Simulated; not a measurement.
**LiHIF (built on the sites of a database entry of LiHF2): following an unstable mode**

Aim: this structure of LiHIF (built on the sites of a database entry of LiHF2) is to be tested for unstable modes, and one is followed downhill.

Method: DFT PBEsol, scalar-relativistic, plane waves, PAW.

The structure was built from a prototype and need not be the compound's stable phase.

### 1. The starting structure

The structure is trigonal, space group R3m (No. 160). The conventional cell has a = 4.225 Å, b = 4.225 Å, c = 17.375 Å, α = 90.00°, β = 90.00°, γ = 120.00°. Nearest to Li lie 3 I at 2.74 Å and 3 F at 2.79 Å. Nearest to H lie 1 F at 0.98 Å. Nearest to F lie 1 H at 0.98 Å. I has 1 H at 2.22 Å and 3 Li at 2.74 Å nearest. Farther neighbours and most contacts between anions are not listed.

### 2. Response at finite wavevector

The cell comes from relaxations at this level that are not shown. Stability and thermal properties need the whole zone. Linear response on a 3×3×3 q mesh gives force constants as far as a supercell of that size would, and the tensors from the zone-centre run are typed in so that the long-range dipole term is interpolated apart.

Contents of input.yaml:

```yaml
crystal:
  lattice:
    - [2.1125765614, 1.2196984836, 5.7916167841]
    - [-2.1125765614, 1.2196984836, 5.7916167841]
    - [0.0, -2.4393914556, 5.7916179448]
  atoms:
    - { symbol: Li, position: [0.0066020205, 0.0066020205, 0.0066020205] }
    - { symbol: H, position: [0.4740983944, 0.4740983944, 0.4740983944] }
    - { symbol: F, position: [0.4175124216, 0.4175124216, 0.4175124216] }
    - { symbol: I, position: [0.6017871637, 0.6017871637, 0.6017871637] }
kpoints:
  mp_grid: { grid: [6, 6, 6] }
hamiltonian:
  xc: pbesol
scf:
  occupations: { method: fixed }
output:
  eigenvalues: true
phonons:
  method: dfpt
  qmesh: [3, 3, 3]
  temperatures: { t_max: 1000, t_step: 50 }
  qpath:
    path:
      - [[0.0, 0.0, 0.0], [-0.5, -0.5, -0.5], [-0.5, -0.19623404, -0.80376596]]
      - [[-0.19623404, 0.19623404, -0.5], [0.0, 0.0, -0.5], [0.0, 0.0, 0.0], [0.0, 0.34811702, -0.34811702]]
      - [[-0.34811702, 0.0, -0.65188298], [-0.5, 0.0, -0.5], [0.0, 0.0, 0.0]]
    npoints: 10
  non_analytic_term:
    high_frequency_dielectric_tensor: [[2.6987, 0.0, 0.0], [0.0, 2.6987, 0.0], [0.0, 0.0, 2.6583]]
    born_effective_charges:
      - { species: Li, tensor: [[1.1548, 0.0, 0.0], [0.0, 1.1548, 0.0], [0.0, 0.0, 0.9356]] }
      - { species: H, tensor: [[0.1927, 0.0, 0.0], [0.0, 0.1927, 0.0], [0.0, 0.0, 2.0842]] }
      - { species: F, tensor: [[-0.4922, 0.0, 0.0], [0.0, -0.4922, 0.0], [0.0, 0.0, -2.0193]] }
      - { species: I, tensor: [[-0.8553, 0.0, 0.0], [0.0, -0.8553, 0.0], [0.0, 0.0, -1.0005]] }
    source: "zone-centre run at this cell"
```

Started as:

```
> dft run input.yaml --threads 4 --pin off --max-ram 7168MiB --backend cpu --events-out ev --progress --plain --runs-dir out
```

Numbers of over 12 decimals in the logs are rounded to 6 here.

Log:

```text
Warning: phonons: the dynamical matrix that this run interpolates holds no multipole term above the dipole-dipole one, and a site of this crystal is no centre of inversion, so its interpolated transverse optical and acoustic branches and sound speeds can stay off near Gamma, and the density of states and the thermodynamics with them. What a run solves at a wave vector of phonons.qpoints, Gamma apart, where the deck admits one, is free of this, and under fd what a larger phonons.supercell samples
Engine: dft, aarch64-unknown-linux-gnu
Pseudopotentials: kind: paw
Pseudopotential: Li, paw, valence charge 3, recommended cutoff 420 eV (normal), Li.paw
Pseudopotential: H, paw, valence charge 1, recommended cutoff 420 eV (normal), H.paw
Pseudopotential: F, paw, valence charge 7, recommended cutoff 420 eV (normal), F.paw
Pseudopotential: I, paw, valence charge 17, recommended cutoff 420 eV (normal), I.paw
Functional definition: PBEsol
  exchange = pbesol_x
  correlation = pbesol_c
Crystal: 4 atoms, lattice volume = 89.540 Å³
Basis set: ecut = 420 eV, 1753 PW (Γ), exchange–correlation on 90×90×90 points (8 copies of the dense FFT grid, shifted against one another)
Bands: 18, of which v1, the nominal top of the filled ones, is band 14 counted from 1 (13 counted from 0)
Symmetry: 6 space group operations
k-points: 32 of 216 (time reversal used)
Non-local potential: Li, projectors of the file, l = 0: 3, l = 1: 2, l = 2: 1
Non-local potential: H, projectors of the file, l = 0: 2, l = 1: 1
Non-local potential: F, projectors of the file, l = 0: 2, l = 1: 2, l = 2: 1
Non-local potential: I, projectors of the file, l = 0: 2, l = 1: 2, l = 2: 2, l = 3: 2
PAW form: soft (Blöchl's): semilocal exchange-correlation on the pseudo side does not see the compensation charge
PAW frozen core: F, regenerated for the run's functional, and the local potential with it (the file was generated under x = pbe(κ = 0.804, μ = 0.219515), c = pbe(β = 0.066725))
PAW frozen core: I, regenerated for the run's functional, and the local potential with it (the file was generated under x = pbe(κ = 0.804, μ = 0.219515), c = pbe(β = 0.066725))
PAW one-centre angular grid: Li, 110 points (default); XC on 64 Gauss nodes
PAW one-centre angular grid: H, 110 points (default); XC on 64 Gauss nodes
PAW one-centre angular grid: F, 110 points (default); XC on 64 Gauss nodes
PAW one-centre angular grid: I, 590 points (default); XC on 64 Gauss nodes
Initial density: superposition of atomic densities (neutral atoms: chi_scale 0, normalization atom), corrected by the library's trained network
Initial wavefunctions: pseudopotential atomic-orbital guess
Functional: x = pbesol(κ = 0.804, μ = 0.123457), c = pbesol(β = 0.046)
SCF iter   1: F=—  HF=-8453.995550 eV  |F-HF|=—  |Δ(HF+E_count)|=         —  Δρ=4.67e-3  dr2=1.33e-2  ethr=1.77e-3  ⟨swp⟩=5.4  Hψ=2760  notcnv=0  defer=59
preconditioner: auto → Resta (q_TF=auto, 2.248 Å⁻¹)  ε∞=2.7  [insulator: Δε(μ)=3.495 eV  Ē_g=11.101 eV  n_scr=22 (ndim 8)  ℏωp=14.7 eV  f_vac=0.231  ε∞_Penn≈2.7]
SCF iter   2: F=—  HF=-8453.990446 eV  |F-HF|=—  |Δ(HF+E_count)|=   5.10e-3  Δρ=1.64e-3  dr2=1.48e-3  ethr=4.74e-5  ⟨swp⟩=2.1  Hψ=1154  notcnv=0  defer=64
SCF iter   3: F=—  HF=-8453.990209 eV  |F-HF|=—  |Δ(HF+E_count)|=   2.38e-4  Δρ=6.93e-4  dr2=3.62e-4  ethr=5.27e-6  ⟨swp⟩=2.0  Hψ=896  notcnv=0  defer=64
SCF iter   4: F=—  HF=-8453.990236 eV  |F-HF|=—  |Δ(HF+E_count)|=   2.77e-5  Δρ=1.37e-4  dr2=2.10e-5  ethr=1.29e-6  ⟨swp⟩=2.0  Hψ=864  notcnv=0  defer=64
SCF iter   5: F=—  HF=-8453.990248 eV  |F-HF|=—  |Δ(HF+E_count)|=   1.14e-5  Δρ=4.26e-5  dr2=2.40e-6  ethr=7.50e-8  ⟨swp⟩=2.1  Hψ=852  notcnv=0  defer=55
SCF iter   6: F=—  HF=-8453.990258 eV  |F-HF|=—  |Δ(HF+E_count)|=   1.00e-5  Δρ=1.10e-5  dr2=1.38e-7  ethr=8.56e-9  ⟨swp⟩=2.1  Hψ=876  notcnv=0  defer=41
SCF iter   7: F=—  HF=-8453.990258 eV  |F-HF|=—  |Δ(HF+E_count)|=   3.38e-7  Δρ=2.60e-6  dr2=1.12e-8  ethr=4.94e-10  ⟨swp⟩=2.1  Hψ=808  notcnv=0  defer=41
SCF iter   8: F=—  HF=-8453.990258 eV  |F-HF|=—  |Δ(HF+E_count)|=   3.93e-8  Δρ=6.96e-7  dr2=6.09e-10  ethr=3.99e-11  ⟨swp⟩=2.2  Hψ=843  notcnv=0  defer=41
SCF iter   9: F=—  HF=-8453.990258 eV  |F-HF|=—  |Δ(HF+E_count)|=   2.43e-9  Δρ=1.66e-7  dr2=3.32e-11  ethr=2.17e-12  ⟨swp⟩=2.6  Hψ=944  notcnv=0  defer=41
SCF iter  10: F=-8453.990258 eV  HF=-8453.990258 eV  |F-HF|=7.28e-12  |Δ(HF+E_count)|=  6.18e-11  Δρ=3.46e-8  dr2=1.91e-12  ethr=1.00e-12  ⟨swp⟩=10.2  Hψ=3699  notcnv=0
SCF 1 converged in 10 iterations: F = -8453.990258 eV  dr2 = 1.91e-12
  greatest PAW one-centre occupation: 0.999 electrons in one spin orbital (limit 2), on the Li atom at site 0 (counted from 0), in its partial waves of l = 0
NSCF: frozen V_eff on 32 k-points
NSCF: frozen V_eff on 68 k-points
DFPT response loops at q = (0, 0, 0) (fractional): preconditioner auto → none (the input reference at scf.mixing.eps_inf says where Resta's filter doesn't serve); β = 0.50; Broyden in place of MSR1
NSCF: frozen V_eff on 252 k-points
DFPT response loops at q = (0, 0, 0.333333) (fractional): mixed as the last ones told, above
NSCF: frozen V_eff on 432 k-points
DFPT response loops at q = (0, 0.333333, 0.333333) (fractional): mixed as the last ones told, above
NSCF: frozen V_eff on 432 k-points
DFPT response loops at q = (0, 0.333333, -0.333333) (fractional): mixed as the last ones told, above
NSCF: frozen V_eff on 252 k-points
DFPT response loops at q = (0.333333, 0.333333, 0.333333) (fractional): mixed as the last ones told, above
NSCF: frozen V_eff on 252 k-points
DFPT response loops at q = (0.333333, 0.333333, -0.333333) (fractional): mixed as the last ones told, above
SCF converged after 10 iterations
Free energy (F): -8453.990258 eV
Harris-Foulkes:  -8453.990258 eV  (|F-HF|=7.28e-12)
Internal energy: -8453.990258 eV  (E = F + TS)
E sigma→0 (E₀):  -8453.990258 eV
Fermi energy:    1.381974 eV
--- Per-component energies (eV) ---
  E_band       = -594.770420
  E_kinetic    = 429.072725
  E_local      = -3247.764152  (includes V_loc(G=0)·N_el)
  E_nonlocal   = -45.870285
  E_hartree    = 1510.213347
  E_xc         = -224.106964
  E_vxc        = -253.555737  (∫ρ·V_xc dr)
  E_paw        = -4951.412704  (= ΣΔE_a)
  E_vpaw       = -497.080681  (= ΣTr[D̂ρ^β])
  E_aug_tail   = 0.001016  (compensation charges beyond the density's cutoff)
  E_ewald      = -1924.577826
  E_core_change = 0.454585  (= ΣΔE_core)
  E_smearing   = -0.000000  (= −TS)
  E_closure    = -0.000000  (closes the sum)
  Σ components = -8453.990258   (vs F -8453.990258, Δ=0.00e0)
--- Band table (eV; the first three rows and the last of 32) ---
  k-point 0: bands = [... 10 lower, -2.8761, 0.0255, 1.3648, 1.3648, 4.8536, 7.1230, 8.9844, 8.9844]
  k-point 1: bands = [... 10 lower, -2.8892, 0.0560, 0.6399, 1.1886, 5.2654, 7.7785, 8.9646, 9.4494]
  k-point 2: bands = [... 10 lower, -2.9153, -0.4569, 0.1654, 0.8775, 6.0907, 7.7032, 8.2261, 9.4304]
  k-point 31: bands = [... 10 lower, -2.8814, -0.6761, 1.3820, 1.3820, 6.4677, 7.2896, 8.4436, 8.9002]
--- Phonons (Γ-DFPT): 8 representative perturbations + reference (Σ response iterations 29) ---
  ASR residual: 1.070e-5 → 0.000e0 eV/Å²; symmetrization residual: 3.587e-5 eV/Å²
  ASR residual per site (eV/Å²): 4.10e-6 2.19e-6 1.07e-5 9.86e-6
  Γ frequencies (cm⁻¹): -58.05 -58.05 0.00 0.00 0.00 209.82 231.57 231.57 253.00 657.91 657.91 2980.25
--- Phonons (arbitrary-q DFPT): 6 irreducible q on the 3×3×3 mesh ---
  q = [0.0000, 0.0000, 0.0000] (star 1, of the zone-centre solve; hermiticity 1.01e-6, symmetrization 5.07e-7): -58.05 -58.05 -0.00 -0.00 0.00 209.82 231.57 231.57 253.00 657.91 657.91 2980.25
  q = [0.0000, 0.0000, 0.3333] (star 6, 12 solved perturbations on 126 of 216 k-point pairs; hermiticity 5.58e-8, symmetrization 3.27e-14): -71.19 -69.37 38.26 48.42 69.69 198.13 231.77 232.57 308.59 662.35 687.67 2982.25
  q = [0.0000, 0.3333, 0.3333] (star 6, 8 solved perturbations in 1368 linear systems a pass and spin channel, the states on 216 of 216 k-point pairs; hermiticity 2.32e-5, symmetrization 1.16e-5): -70.35 -66.75 42.91 50.77 70.59 198.20 230.95 233.18 279.94 665.23 687.33 3004.08
  q = [0.0000, 0.3333, -0.3333] (star 6, 8 solved perturbations in 1320 linear systems a pass and spin channel, the states on 216 of 216 k-point pairs; hermiticity 2.47e-5, symmetrization 1.24e-5): -75.73 -72.46 54.71 62.63 69.92 191.27 224.74 249.94 272.36 681.94 683.15 2988.20
  q = [0.3333, 0.3333, 0.3333] (star 2, 8 solved perturbations in 728 linear systems a pass and spin channel, the states on 126 of 216 k-point pairs; hermiticity 2.88e-5, symmetrization 1.44e-5): -54.20 -54.20 8.21 8.21 60.09 220.79 231.78 231.78 293.92 660.77 660.77 3132.16
  q = [0.3333, 0.3333, -0.3333] (star 6, 12 solved perturbations on 126 of 216 k-point pairs; hermiticity 9.00e-8, symmetrization 2.38e-14): -69.84 -64.53 50.64 58.58 67.15 195.93 232.77 233.00 279.17 665.22 689.89 3024.42
  sum rule: each row above includes the acoustic sum rule's correction from the zone centre's row sums; it moved no ω² by more than (0.77 cm⁻¹)²
  mesh force constants: q→R imaginary residual 0.00e0; ASR residual 1.070e-5 → 0.000e0 eV/Å²; symmetrization residual 1.421e-14 eV/Å²
  interpolated dispersion: 74 rows × 12 modes
  density of states and harmonic sums: on the 18×18×18 q-mesh, interpolated from the force constants of a 3×3×3 supercell (with the dipole–dipole term of supplied tensors)
  largest difference from the sums on the solved wave vectors: F 2.65e-2 eV, S 3.61e-5 and C_V 9.93e-6 eV/K
  zero-point energy: 0.339229 eV/cell   skipped modes (ω ≤ 0): 1163, of them read as no rigid motion or as one in doubt: 1160 (2.000e0 modes/cell left out, lowest -80.11 cm⁻¹)   left out of the sums: 1.67e-1 of the cell's modes: C_V's classical limit lies that fraction below 3 k_B per atom; for a crystal, a wire or a layer, F and S can be off by more, and a phonons.interpolated_qmesh denser along its periods is the remedy for the sampling
```

It took 7.9 min on 4 threads of Arm Neoverse V1, shared host; peak memory 1.2 GiB.

Numbers from this step:

```yaml
gap_on_the_k_mesh: 3.472 eV
volume_per_atom: 22.38 Å³
sum_rule_residual_before_enforcement: 1.07e-5 eV/Å²
lowest_frequency_on_the_path: -80.12 cm⁻¹
point_group: 3m
highest_frequency_on_the_path_or_at_a_solved_wavevector: 3133 cm⁻¹
highest_optical_mode_at_the_zone_centre_no_lo_to_term: 2980 cm⁻¹
lowest_optical_zone_centre_mode: -58.05 cm⁻¹
lowest_mode_on_the_q_mesh_acoustic_modes_at_gamma_apart: -75.73 cm⁻¹
```

Frequencies (cm⁻¹) solved at each irreducible wavevector; negative means imaginary. Frequencies by wavevector, by row:

```
q in reciprocal lattice units  star  mode 1  mode 2  mode 3  mode 4  mode 10  mode 11  mode 12
                        0 0 0     1     -58     -58       0       0    657.9    657.9     2980
                   0 0 0.3333     6   -71.2   -69.4    38.3    48.4    662.4    687.7     2982
              0 0.3333 0.3333     6   -70.3   -66.8    42.9    50.8    665.2    687.3     3004
             0 0.3333 -0.3333     6   -75.7   -72.5    54.7    62.6    681.9    683.1     2988
         0.3333 0.3333 0.3333     2   -54.2   -54.2     8.2     8.2    660.8    660.8     3132
        0.3333 0.3333 -0.3333     6   -69.8   -64.5    50.6    58.6    665.2    689.9     3024
```

Interpolated from a 3×3×3 q mesh, with the LO-TO term (at Γ the limit along the path; where Γ stands inside the path, tables give the limit on arrival). The phonon branches at the labelled points (cm⁻¹):

```
     point  branch 1  branch 2  branch 3  branch 4  branch 9  branch 10  branch 11  branch 12
         Γ       -58       -58         0         0       288        658        658       3133
   halfway       -56       -56         8         8       292        660        660       3132
         T       -52       -52         7         7       295        662        662       3132
   halfway       -68       -52        40        58       264        666        682       3047
        H2       -77       -71        54        64       268        680        686       2993
jump to H0       -77       -71        54        64       268        680        686       2993
   halfway       -79       -69        42        67       293        672        690       2982
         L       -80       -73        48        54       311        664        695       2981
   halfway       -69       -58        28        41       306        661        680       2984
         Γ       -58       -32         0         0       301        658        666       2987
   halfway       -73       -57        27        40       301        664        682       2978
        S0       -76       -72        56        62       269        681        684       2990
jump to S2       -76       -72        56        62       269        681        684       2990
   halfway       -79       -70        51        60       268        672        693       3001
         F       -80       -73        52        58       271        667        696       3007
   halfway       -68       -56        34        43       287        663        679       3003
         Γ       -58       -36         0         0       299        658        665       3004
```

Symmetry leaves 6 wavevectors to solve. The lowest mode among them, the acoustic zeros apart, lies at q = (0, 0.333, -0.333) and is imaginary, 75.7i cm⁻¹, so the energy falls along it. Between them the interpolated path dips to 80i cm⁻¹.

### 3. The mode frozen in, largest atomic shift 0 Å

The mode followed lies at q = (0, 0.333, -0.333) with frequency 72.5i cm⁻¹, one of the unstable modes though not the softest. At small amplitude the distorted cell has space group no. 8 by a symmetry search on the positions. The undistorted cell that holds it gives the zero of energy on the same k mesh.

System of this step: LiHIF (built on the sites of a database entry of LiHF2). Symmetry: R3m, No. 160, trigonal system. Conventional cell: a = 4.225 Å, b = 4.225 Å, c = 17.375 Å, α = 90.00°, β = 90.00°, γ = 120.00°. Nearest to Li lie 3 I at 2.74 Å and 3 F at 2.79 Å. Nearest to H lie 1 F at 0.98 Å. Nearest to F lie 1 H at 0.98 Å. Nearest to I lie 1 H at 2.22 Å and 3 Li at 2.74 Å. Farther neighbours and most contacts between anions are not listed.

Contents of input.yaml:

```yaml
crystal:
  lattice:
    - [-2.1125765614, -1.2196984836, -5.7916167841]
    - [0.0, -7.3181798786, 2.3215e-06]
    - [-6.3377296843, -3.6590899393, 1.1607e-06]
  atoms:
    - { symbol: Li, position: [0.9801939385, 0.6666666667, 0.6732686872] }
    - { symbol: Li, position: [0.9801939385, 0.3333333333, 0.3399353538] }
    - { symbol: Li, position: [0.9801939385, 1.0, 0.0066020205] }
    - { symbol: H, position: [0.5777048169, 0.6666666667, 0.140765061] }
    - { symbol: H, position: [0.5777048169, 0.3333333333, 0.8074317277] }
    - { symbol: H, position: [0.5777048169, 0.0, 0.4740983944] }
    - { symbol: F, position: [0.7474627352, 0.6666666667, 0.0841790883] }
    - { symbol: F, position: [0.7474627352, 0.3333333333, 0.7508457549] }
    - { symbol: F, position: [0.7474627352, 1.0, 0.4175124216] }
    - { symbol: I, position: [0.194638509, 0.6666666667, 0.2684538303] }
    - { symbol: I, position: [0.194638509, 0.3333333333, 0.935120497] }
    - { symbol: I, position: [0.194638509, 1.0, 0.6017871637] }
kpoints:
  mp_grid: { grid: [4, 4, 4] }
hamiltonian:
  xc: pbesol
scf:
  occupations: { method: gaussian, width: 0.02 }
output:
  forces: true
  stress: true
  eigenvalues: true
```

Log:

```text
[...]
Crystal: 12 atoms, lattice volume = 268.619 Å³
Basis set: ecut = 420 eV, 5263 PW (Γ), exchange–correlation on 90×100×100 points (8 copies of the dense FFT grid, shifted against one another)
Bands: 54, of which v1, the nominal top of the filled ones, is band 42 counted from 1 (41 counted from 0)
Symmetry: 6 space group operations
[...]
k-point 0: bands = [... 38 lower, 0.1918, 0.1918, 1.3646, 1.3646, 4.8536, 7.1229, 7.2528, 7.2528, ... 5 higher]
  k-point 1: bands = [... 38 lower, 0.2552, 0.3241, 0.8013, 1.2160, 5.2369, 6.8546, 6.9373, 7.7065, ... 5 higher]
  k-point 2: bands = [... 38 lower, 0.2199, 0.7376, 0.7920, 0.7920, 6.1042, 6.1042, 6.4894, 7.5205, ... 5 higher]
  k-point 23: bands = [... 38 lower, 0.2199, 0.7376, 0.8125, 0.8125, 6.4894, 6.8955, 6.8955, 7.5205, ... 5 higher]
[key lines of the parts left out:]
SCF converged after 7 iterations
Free energy (F): -25361.971353 eV
Fermi energy:    3.117730 eV
P = ⅓ Tr σ = 0.0002 GPa (0.002 kbar)
```

Elapsed: 7.3 s, on 4 threads; peak memory 0.72 GiB; 28 s of CPU time.

Numbers from this step:

* pressure: 2.36e-4 GPa
* energy from the undistorted cell: 0 meV/atom

At this level the gap is 3.47 eV on the k-mesh of the self-consistent run, which can miss the band edges.

### 4. The mode frozen in, largest atomic shift 0.6 Å

The atoms are moved along the unstable eigenvector, the largest shift by 0.6 Å, with the cell fixed.

Contents of input.yaml:

```yaml
crystal:
  lattice:
    - [-2.1125765614, -1.2196984836, -5.7916167841]
    - [0.0, -7.3181798786, 2.3215e-06]
    - [-6.3377296843, -3.6590899393, 1.1607e-06]
  atoms:
    - { symbol: Li, position: [1.0273276395, 0.6588606934, 0.6625646651] }
    - { symbol: Li, position: [0.8859258695, 0.3333331814, 0.3691496539] }
    - { symbol: Li, position: [1.0273300162, 1.0078058421, -0.0119086458] }
    - { symbol: H, position: [0.5764246229, 0.6056937094, 0.1928597996] }
    - { symbol: H, position: [0.5802652231, 0.3333321463, 0.7642154956] }
    - { symbol: H, position: [0.5764246977, 0.0609741442, 0.4652183202] }
    - { symbol: F, position: [0.7461227213, 0.5795667412, 0.160285597] }
    - { symbol: F, position: [0.7501427821, 0.3333316377, 0.6857330501] }
    - { symbol: F, position: [0.7461226537, 1.0870984614, 0.4065213786] }
    - { symbol: I, position: [0.1924773779, 0.6614005878, 0.2684140319] }
    - { symbol: I, position: [0.1989608018, 0.3333332308, 0.9404662617] }
    - { symbol: I, position: [0.192477269, 1.0052659904, 0.5964811959] }
kpoints:
  mp_grid: { grid: [4, 4, 4] }
hamiltonian:
  xc: pbesol
scf:
  occupations: { method: gaussian, width: 0.02 }
output:
  forces: true
  stress: true
  eigenvalues: true
```

Log:

```text
[...]
k-point 0: bands = [... 38 lower, 0.0865, 0.3306, 1.3793, 1.3940, 4.8535, 7.0027, 7.1118, 7.3029, ... 5 higher]
  k-point 1: bands = [... 38 lower, 0.3080, 0.3578, 0.8375, 1.2481, 5.2312, 6.6877, 6.9329, 7.6848, ... 5 higher]
  k-point 2: bands = [... 38 lower, 0.2392, 0.6235, 0.8637, 0.9017, 5.9982, 6.0932, 6.5048, 7.4841, ... 5 higher]
  k-point 23: bands = [... 38 lower, 0.2992, 0.6725, 0.8608, 0.8827, 6.4831, 6.6652, 6.9469, 7.4868, ... 5 higher]
[key lines of the parts left out:]
SCF converged after 8 iterations
Free energy (F): -25362.165404 eV
Fermi energy:    3.132549 eV
P = ⅓ Tr σ = 0.0871 GPa (0.871 kbar)
```

Run time: 7.8 s. Hardware: 4 threads; peak memory 0.72 GiB.

This step gave:

| Property | Result |
| --- | --- |
| pressure | 0.08707 GPa |
| gap on the k-mesh | 3.442 eV |
| energy from the undistorted cell | -16.17 meV/atom |

The energy, extrapolated to zero smearing, is -16.17 meV/atom against the undistorted cell.

The run ends at a pressure of 0.09 GPa, with forces up to 0.65 eV/Å.

(Continued in part 2 of 3.)

[Logs are printed without paths, hosts, clocks, repeated set-up lines and the standing remarks that a program may print on its own settings, such as how far it seeks lower states.]

[Hosts, paths, dates, database ids (printed as entryN), source tags and the programs' standing remarks are cut or masked in the printed files.]
